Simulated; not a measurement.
## ESR parameters of Cs2TlFeF6

Aim: the g tensor that the resonance of Cs2TlFeF6 should show and the anisotropy of its spins, with the hyperfine coupling at the magnetic ion.

Calculated with an electronic-structure code; DFT, PBE+U, plane-wave PAW, PAW set soft_2, collinear spin, scalar-relativistic.

In doubt: on Fe and Co compounds r2SCAN can change the orbital order between nearby geometries, unless the shell is half filled (in some of the runs), which bears on forces and vibrations.

## 1. Starting point

Symmetry: Fm-3m, No. 225, cubic system. The conventional cell has a = 9.385 Å, b = 9.385 Å, c = 9.385 Å, α = 90.00°, β = 90.00°, γ = 90.00°. Nearest to Tl lie 6 F at 2.72 Å. Cs has 12 F at 3.34 Å nearest. Fe has 6 F at 1.97 Å nearest. Nearest to F lie 1 Fe at 1.97 Å and 1 Tl at 2.72 Å and 4 Cs at 3.34 Å. Farther neighbours and most contacts between anions are not listed.

The structure is a relaxed one from the Materials Project, so its cell can be off by a few per cent.

The primitive cell that is run holds one Fe ion, whose images are parallel to it.

## 2. Spin density and spin-orbit coupling

One collinear run gives the spin density, also at the nuclei; a second pass then couples the two spin channels by spin-orbit coupling for several directions of the moment, which gives orbital moments and direction energies. U = 4 eV on Fe is meant to offset the tendency of semilocal functionals to spread the spin.

input.yaml reads:

```yaml
crystal:
  lattice:
    - [0.0, 4.692567, 4.692567]
    - [4.692567, 0.0, 4.692567]
    - [4.692567, 4.692567, 0.0]
  atoms:
    - { symbol: Tl, position: [0.5, 0.5, 0.5] }
    - { symbol: Cs, position: [0.75, 0.75, 0.75] }
    - { symbol: Cs, position: [0.25, 0.25, 0.25] }
    - { symbol: Fe, position: [0.0, 0.0, 0.0], spin: 5.0 }
    - { symbol: F, position: [0.78968, 0.21032, 0.78968] }
    - { symbol: F, position: [0.21032, 0.21032, 0.78968] }
    - { symbol: F, position: [0.78968, 0.78968, 0.21032] }
    - { symbol: F, position: [0.78968, 0.21032, 0.21032] }
    - { symbol: F, position: [0.21032, 0.78968, 0.78968] }
    - { symbol: F, position: [0.21032, 0.78968, 0.21032] }
magnetization:
  spin_polarized: true
kpoints:
  mp_grid: { grid: [4, 4, 4] }
scf:
  lower_state_search: "off"
  occupations: { method: fermi_dirac, width: 0.01 }
hamiltonian:
  xc: pbe
  hubbard: [{ species: Fe, l: d, u_eff: 4 }]
output:
  efg:
    contact_densities: true
    quadrupole_moments_barn: { Cs: -0.00343 }
  forces: true
  eigenstates:
    nscf_kmesh: { grid: [4, 4, 4] }
    top_band: c96
    magnetocrystalline_anisotropy:
      directions:
# [... lines on directions and stored grids left out ...]
```

Command:

```bash
> dft run input.yaml --threads 2 --pin off --max-ram 5120MiB --backend cpu --events-out ev --progress --plain --runs-dir out
```

Numbers of over 12 decimals in the logs are rounded to 6 here.

What it wrote:

```text
[...]
Cs, Tl: output.efg is read without spin–orbit coupling, which moves field gradients at and beside such atoms by some per cent and up to a factor of two; PAW files take it under magnetization.noncollinear and magnetization.spin_orbit
Engine: dft, x86_64-unknown-linux-gnu
Pseudopotentials: kind: paw
Pseudopotential: Tl, paw, valence charge 13, recommended cutoff 420 eV (normal), Tl.paw
Pseudopotential: Cs, paw, valence charge 9, recommended cutoff 420 eV (normal), Cs.paw
Pseudopotential: Fe, paw, valence charge 16, recommended cutoff 420 eV (normal), Fe.paw
Pseudopotential: F, paw, valence charge 7, recommended cutoff 420 eV (normal), F.paw
Functional definition: PBE
  parameter kappa = 0.804
  parameter beta = 0.066725
  exchange = pbe_x(kappa = kappa, mu = beta*pi^2/3)
  correlation = pbe_c(beta = beta)
Crystal: 10 atoms, lattice volume = 206.662 Å³
Basis set: ecut = 420 eV, 4015 PW (Γ), exchange–correlation on 90×90×90 points (8 copies of the dense FFT grid, shifted against one another)
Bands: 57, of which v1, the nominal top of the filled ones, is band 45 counted from 1 (44 counted from 0)
Symmetry: 48 space group operations
Space group: Fm-3m (ITA 225), of the structure as read, at distance tolerance 5.9e-5 Å
Magnetic group: BNS 225.116 (UNI 1618), of the structure as read, at distance tolerance 5.9e-5 Å
k-points: 8 of 64
Non-local potential: Tl, projectors of the file, l = 0: 2, l = 1: 2, l = 2: 2, l = 3: 1
Non-local potential: Cs, projectors of the file, l = 0: 3, l = 1: 2, l = 2: 2, l = 3: 2
Non-local potential: Fe, projectors of the file, l = 0: 3, l = 1: 2, l = 2: 3, l = 3: 1
Non-local potential: F, projectors of the file, l = 0: 2, l = 1: 2, l = 2: 1
PAW form: soft (Blöchl's): semilocal exchange-correlation on the pseudo side does not see the compensation charge
PAW one-centre angular grid: Tl, 590 points (default); XC on 64 Gauss nodes
PAW one-centre angular grid: Cs, 194 points (default); XC on 64 Gauss nodes
PAW one-centre angular grid: Fe, 590 points (default); XC on 64 Gauss nodes
PAW one-centre angular grid: F, 110 points (default); XC on 64 Gauss nodes
Initial density: superposition of atomic densities (chi_scale 0.1, normalization cell, long waves kept (reshape's long-wave potential 0.02 eV rms))
Starting moments: Σ|m| = 5 μB on 1 of 10 sites
Initial wavefunctions: pseudopotential atomic-orbital guess
Functional: x = pbe(κ = 0.804, μ = 0.219515), c = pbe(β = 0.066725)
SCF iter   1: F=—  HF=-32135.535748 eV  |F-HF|=—  |Δ(HF+E_count)|=         —  Δρ=1.35e-1 (↑8.07e-2 ↓1.35e-1)  dr2=7.78e1  dr2_m=3.44e0  M=4.178 μB ∫|m|=4.185 μB  β_m=0.30  ethr=3.10e-3  ⟨swp⟩=8.1  Hψ=3852  notcnv=0
preconditioner: auto → Kerker (q_TF=auto, 2.371 Å⁻¹)  [metal: Δε(μ)=0.015 eV  Ē_g=12.121 eV  σ=0.010 eV  W_gap=0.35  n_scr=58 (ndim 8)  ℏωp=22.7 eV  f_vac=0.017  D(μ)=17.96/eV (n_scr^D=228)]
spin=Collinear: Kerker preconditioning applied to the charge; magnetization (m = ρ↑ − ρ↓) channel mixes plain (no charge-response kernel on spin).
SCF iter   2: F=—  HF=-32125.160955 eV  |F-HF|=—  |Δ(HF+E_count)|=    1.04e1  Δρ=3.21e-2 (↑2.02e-2 ↓3.21e-2)  dr2=9.86e0  dr2_m=2.61e-1  M=5.000 μB ∫|m|=5.002 μB  β_m=1.00  ethr=3.10e-3  ⟨swp⟩=3.9  Hψ=2363  notcnv=0  defer=79
preconditioner: auto → Resta (q_TF=auto, 2.371 Å⁻¹)  ε∞=3.8  [insulator: Δε(μ)=2.452 eV  Ē_g=13.939 eV  σ=0.010 eV  W_gap=1.00  n_scr=58 (ndim 8)  ℏωp=23.2 eV  f_vac=0.020  D(μ)=0.00/eV (n_scr^D=0)  ε∞_Penn≈3.8]
spin=Collinear: Resta preconditioning applied to the charge; magnetization (m = ρ↑ − ρ↓) channel mixes plain (no charge-response kernel on spin).
SCF iter   3: F=—  HF=-32123.440881 eV  |F-HF|=—  |Δ(HF+E_count)|=    1.72e0  Δρ=1.39e-2 (↑1.34e-2 ↓1.39e-2)  dr2=3.94e0  dr2_m=7.22e-3  M=5.000 μB ∫|m|=5.014 μB  β_m=0.30  ethr=3.10e-3  ⟨swp⟩=3.1  Hψ=1851  notcnv=0  defer=91
SCF iter   4: F=—  HF=-32122.544143 eV  |F-HF|=—  |Δ(HF+E_count)|=   8.97e-1  Δρ=8.33e-3 (↑8.33e-3 ↓8.32e-3)  dr2=5.75e-1  dr2_m=2.87e-2  M=5.000 μB ∫|m|=5.014 μB  β_m=0.30  ethr=3.10e-3  ⟨swp⟩=3.1  Hψ=1726  notcnv=0  defer=112
SCF iter   5: F=—  HF=-32122.405245 eV  |F-HF|=—  |Δ(HF+E_count)|=   1.39e-1  Δρ=4.92e-3 (↑4.92e-3 ↓3.54e-3)  dr2=8.82e-2  dr2_m=7.76e-3  M=5.000 μB ∫|m|=5.018 μB  β_m=1.00  ethr=6.46e-4  ⟨swp⟩=3.2  Hψ=1942  notcnv=0  defer=112
SCF iter   6: F=—  HF=-32122.434701 eV  |F-HF|=—  |Δ(HF+E_count)|=   2.95e-2  Δρ=1.97e-3 (↑1.90e-3 ↓1.97e-3)  dr2=1.82e-2  dr2_m=1.00e-3  M=5.000 μB ∫|m|=5.023 μB  β_m=0.30  ethr=9.91e-5  ⟨swp⟩=2.2  Hψ=1411  notcnv=0  defer=112
SCF iter   7: F=—  HF=-32122.458558 eV  |F-HF|=—  |Δ(HF+E_count)|=   2.39e-2  Δρ=1.65e-3 (↑6.88e-4 ↓1.65e-3)  dr2=6.18e-3  dr2_m=1.16e-3  M=5.000 μB ∫|m|=5.024 μB  β_m=0.30  ethr=2.04e-5  ⟨swp⟩=2.9  Hψ=1658  notcnv=0  defer=112
Mixer restart at iter 7: flushing history
spin-set hold released at iteration 7 (site moments contracting): the magnetisation degrees of freedom join the quasi-Newton model from the next iteration; the mixer history was flushed
SCF iter   8: F=—  HF=-32122.466511 eV  |F-HF|=—  |Δ(HF+E_count)|=   7.95e-3  Δρ=7.88e-4 (↑5.54e-4 ↓7.88e-4)  dr2=1.38e-3  dr2_m=4.74e-4  M=5.000 μB ∫|m|=5.026 μB  β_m=0.56  ethr=6.94e-6  ⟨swp⟩=2.6  Hψ=1285  notcnv=0  defer=112
SCF iter   9: F=—  HF=-32122.475934 eV  |F-HF|=—  |Δ(HF+E_count)|=   9.42e-3  Δρ=8.43e-4 (↑3.14e-4 ↓8.43e-4)  dr2=1.83e-3  dr2_m=2.10e-4  M=5.000 μB ∫|m|=5.028 μB  β_m=0.51  ethr=1.55e-6  ⟨swp⟩=2.0  Hψ=1600  notcnv=0  defer=112
SCF iter  10: F=—  HF=-32122.476189 eV  |F-HF|=—  |Δ(HF+E_count)|=   2.55e-4  Δρ=1.42e-4 (↑9.53e-5 ↓1.42e-4)  dr2=3.99e-5  dr2_m=1.66e-5  M=5.000 μB ∫|m|=5.029 μB  β_m=0.74  ethr=1.55e-6  ⟨swp⟩=2.2  Hψ=1599  notcnv=0  defer=112
SCF iter  11: F=—  HF=-32122.476109 eV  |F-HF|=—  |Δ(HF+E_count)|=   7.98e-5  Δρ=3.69e-5 (↑3.69e-5 ↓3.41e-5)  dr2=5.94e-6  dr2_m=7.86e-7  M=5.000 μB ∫|m|=5.029 μB  β_m=0.76  ethr=4.48e-8  ⟨swp⟩=2.0  Hψ=1345  notcnv=0  defer=112
SCF iter  12: F=—  HF=-32122.476111 eV  |F-HF|=—  |Δ(HF+E_count)|=   2.24e-6  Δρ=1.25e-5 (↑1.25e-5 ↓1.14e-5)  dr2=7.81e-7  dr2_m=1.77e-8  M=5.000 μB ∫|m|=5.029 μB  β_m=0.71  ethr=6.68e-9  ⟨swp⟩=2.0  Hψ=1512  notcnv=0  defer=112
SCF iter  13: F=-32122.476111 eV  HF=-32122.476111 eV  |F-HF|=1.25e-8  |Δ(HF+E_count)|=   4.95e-8  Δρ=2.78e-6 (↑2.27e-6 ↓2.78e-6)  dr2=5.81e-8  dr2_m=4.29e-9  M=5.000 μB ∫|m|=5.029 μB  ethr=1.12e-10  ⟨swp⟩=15.1  Hψ=7360  notcnv=0
SCF 1 converged in 13 iterations: F = -32122.476111 eV  dr2 = 5.81e-8
  greatest PAW one-centre occupation: 1.002 electrons in one spin orbital (limit 2), on the Fe atom at site 3 (counted from 0), in its partial waves of l = 1
NSCF: frozen V_eff on 8 k-points
Magnetocrystalline anisotropy: 0 of 8 k-points coupled
Magnetocrystalline anisotropy: 8 of 8 k-points coupled
WARN: output.eigenstates.magnetocrystalline_anisotropy: its error can be most of it. The directions' energies differ by 1.70e-6 eV, and taking the induced magnetisation to first order in the spin–orbit coupling leaves an estimated error of 1.09e-6 eV. Compare self-consistent runs with magnetization.spin_orbit
SCF converged after 13 iterations
Magnetization: 5.0000 μB (47.0000 up, 42.0000 down)
Absolute magnetization: 5.0292 μB (∫|ρ↑−ρ↓|, with the PAW one-centre terms)
Spin contamination: 0.0033 ħ² per cell (⟨S²⟩ above its minimum at these occupations)
Per-site moments (μB) at R_I (Å): [(0.014181, 1.121458), (0.000828821, 1.377329), (0.000828821, 1.377329), (4.026916, 0.814226), (0.089855, 0.814226), (0.089855, 0.814226), (0.089855, 0.814226), (0.089855, 0.814226), (0.089855, 0.814226), (0.089855, 0.814226)]
Free energy (F): -32122.476111 eV
Harris-Foulkes:  -32122.476111 eV  (|F-HF|=1.25e-8)
Internal energy: -32122.476111 eV  (E = F + TS)
E sigma→0 (E₀):  -32122.476111 eV
Fermi energy:    5.293411 eV
[...]
--- Forces (eV/Å), atoms counted from 1 ---
  atom   1  Tl     0.00000000    -0.00000000    -0.00000000
  atom   2  Cs    -0.00000000    -0.00000000    -0.00000000
  atom   3  Cs    -0.00000000    -0.00000000     0.00000000
  atom   4  Fe    -0.00000000    -0.00000000    -0.00000000
  atom   5  F      0.00000000    -0.05426447     0.00000000
  atom   6  F     -0.00000000     0.00000000     0.05426447
  atom   7  F      0.00000000    -0.00000000    -0.05426447
  atom   8  F      0.05426447     0.00000000    -0.00000000
  atom   9  F     -0.05426447    -0.00000000     0.00000000
  atom  10  F     -0.00000000     0.05426447     0.00000000
  max |Σ_I F_I| component: 7.65e-17 eV/Å
--- PAW observables at the nuclei: V_zz in 10²¹ V/m², potentials from the cell's mean, atoms counted from 1 ---
  atom   1  Tl V_zz =    -0.000000   η = 0.0000   by run symmetry: forbidden
            electrostatic potential = -17128.661927 V   contact ρ = 15284084.699534 e/Å³   contact ρ_s (e/Å³): all electrons +6.390605, valence +6.381598
[...]
atom   4  Fe V_zz =    +0.000000   η = 0.0000   by run symmetry: forbidden
            electrostatic potential = -3198.377198 V   contact ρ = 100568.668530 e/Å³   contact ρ_s (e/Å³): all electrons -4.534947, valence +6.154916
[...]
atom   7  F  V_zz =    +7.292626   η = 0.0000   by run symmetry: allowed
            electrostatic potential = -738.410132 V   contact ρ = 3127.874614 e/Å³   contact ρ_s (e/Å³): all electrons +0.440066, valence +0.617103
  atom   8  F  V_zz =    +7.292626   η = 0.0000   by run symmetry: allowed
            electrostatic potential = -738.410132 V   contact ρ = 3127.874614 e/Å³   contact ρ_s (e/Å³): all electrons +0.440066, valence +0.617103
  atom   9  F  V_zz =    +7.292626   η = 0.0000   by run symmetry: allowed
            electrostatic potential = -738.410132 V   contact ρ = 3127.874614 e/Å³   contact ρ_s (e/Å³): all electrons +0.440066, valence +0.617103
  atom  10  F  V_zz =    +7.292626   η = 0.0000   by run symmetry: allowed
            electrostatic potential = -738.410132 V   contact ρ = 3127.874614 e/Å³   contact ρ_s (e/Å³): all electrons +0.440066, valence +0.617103
--- Band table (eV; the first three rows and the last of 16) ---
[...]
Occupation matrices written to <dir>
```

The job ended after 43 s (2 threads of AMD EPYC 9R45, shared host; peak memory 0.93 GiB; 85 s of CPU time).

The cell carries 5.00 μB, S = 5/2 on each ion. Fe (atom 4) has 6 F at 1.97 Å round it and 4.03 μB in its sphere.

The spin-orbit pass, by direction of the magnetisation (its table summed over the atoms):

| direction | energy (meV) | orbital moment (μB) | on atom 4 (μB) |
| --- | --- | --- | --- |
| [1 0 0] | 0.0000 | 0.0161 | 0.0138 |
| [0 1 0] | 0.0000 | 0.0161 | 0.0138 |
| [0 0 1] | 0.0000 | 0.0161 | 0.0138 |
| [1 1 0] | -0.0013 | 0.0161 | 0.0138 |
| [1 0 1] | -0.0013 | 0.0161 | 0.0138 |
| [0 1 1] | -0.0013 | 0.0161 | 0.0138 |
| [1 1 1] | -0.0017 | 0.0160 | 0.0138 |

With g(n) = 2.0023 + L(n)/S, L and S summed over the cell's ions (S = 5/2), fitted to a symmetric tensor and averaged over the point group, the principal values are:

g = 2.0087, isotropic.

The direction energies per ion, fitted to a tensor and divided by S(S − 1/2), give D = 0.

Isotropic hyperfine couplings from the spin density at the nuclei:

| atom | nucleus | atoms with this value | A_iso (MHz) |
| --- | --- | --- | --- |
| 1 | ²⁰⁵Tl | 1 | 496.0 |
| 5 | ¹⁹F | 6 | 54.8 |
| 4 | ⁵⁷Fe | 1 | -19.4 |
| 2 | ¹³³Cs | 2 | 0.9 |

The ion's own value rests on core polarisation and comes out too small in this program at this level.

## 3. Cost against result

No level is known beforehand to be right for these quantities, so the functional, U and numerical settings are varied. All functionals run on PAW datasets made for PBE.

Times are on 2 threads of AMD EPYC 9R45, shared host.

| run | mesh | time | moment (μB) | g₁ | g₂ | g₃ | D (MHz) | A_iso ⁵⁷Fe (MHz) | A_iso ²⁰⁵Tl (MHz) |
| --- | --- | --- | --- | --- | --- | --- | --- | --- | --- |
| PBE+U Fe 4 eV | 4×4×4 | 43 s | 5.00 | 2.0087 | 2.0087 | 2.0087 | 0 | -19.4 | 496.0 |
| PBE | 4×4×4 | 43 s | 5.00 | 2.0096 | 2.0096 | 2.0096 | 0 | -19.6 | 564.7 |
| LDA | 4×4×4 | 16 s | 5.00 | 2.0100 | 2.0100 | 2.0100 | 0 | -18.3 | 555.2 |
| r2SCAN | 4×4×4 | 25 s | 5.00 | 2.0072 | 2.0072 | 2.0072 | 0 | -16.8 | 492.1 |
| PBE+U Fe 4 eV, coarser mesh | 3×3×3 | 40 s | 5.00 | 2.0088 | 2.0088 | 2.0088 | 0 | -19.4 | 496.1 |

## 4. What came out

* spin: S = 5/2 on Fe (as for Fe³⁺ high-spin d⁵), 6 F at 1.97 Å
* g: 2.0087 (isotropic)
* D: 0
* A_iso on Tl, atom 1: 496.0 MHz (²⁰⁵Tl)
* A_iso on F, atom 5: 54.8 MHz (¹⁹F)
* A_iso on Fe, atom 4: -19.4 MHz (⁵⁷Fe)
* A_iso on Cs, atom 2: 0.9 MHz (¹³³Cs), unsettled: 0.2 to 1.3 over the runs

What this shows: As a paramagnet of local spins, Cs2TlFeF6 has S = 5/2 on each ion and g = 2.0087 (isotropic), with D = 0 by symmetry (PBE+U Fe 4 eV); the run puts the contact coupling on Fe at -19 MHz. The shift from the free-electron value is small, as for a half-filled shell without orbital momentum. The mean g shift is +0.007 at U = 0 eV and +0.006 at U = 4 eV. The run with coarser mesh moves g by 0.0001. Over the levels the principal g values move by up to 0.0027. Orbital moments are counted in the atomic spheres alone. The contact coupling of a d ion comes from core polarisation, which the runs underestimate, at times by more than half, by the functional and perhaps by the program's treatment of the core; the orbital part of the hyperfine coupling isn't included. Contact couplings are scalar-relativistic, without spin-orbit terms, which matters on the heavy nuclei. The parallel pattern is a device, not a claim about the crystal's order. In it the couplings also hold the fields sent by neighbouring ions, which cancel in part in other patterns, so they aren't those of a dilute ion.

[Logs are printed without paths, hosts, clocks, repeated set-up lines and the standing remarks that a program may print on its own settings, such as how far it seeks lower states.]

[Hosts, paths, dates, database ids (printed as entryN), source tags and the programs' standing remarks are cut or masked in the printed files.]

[A later check with an all-electron program, on Mn²⁺ in one crystal, gave about the same coupling, so for Mn the shortfall against experiment is probably not the program's treatment of the core; other ions were not checked so.]
